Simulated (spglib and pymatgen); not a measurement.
CrH$_{18}$I$_{7}$N$_{6}$: monoclinic, a = 15.9434 Å, b = 8.0989 Å, c = 10.0412 Å, α = 90.00°, β = 122.91°, γ = 90.00°.

Problem. Give the spacings of the planes (-1 -2 3) and (3 2 -1) and the angle between them.

Solution. d(-1 -2 3) = 2.467 Å, d(3 2 -1) = 3.221 Å, angle between normals 124.8°; both lie in the zone [-1 2 1].

Problem. Give the spacings of the planes (001) and (2 -2 3) and the angle between them.

Solution. d(001) = 8.430 Å, d(2 -2 3) = 1.933 Å, angle between normals 32.4°; both lie in the zone [110].

Problem. Compute d for (-1 -1 2) and (1 -1 2) and their interplanar angle.

Solution. d(-1 -1 2) = 4.157 Å, d(1 -1 2) = 3.221 Å, angle between normals 28.0°; both lie in the zone [021].

Coordinates from mp-758907 of the Materials Project (computed, not measured). (spglib and pymatgen; tolerance 0.01 Å.)
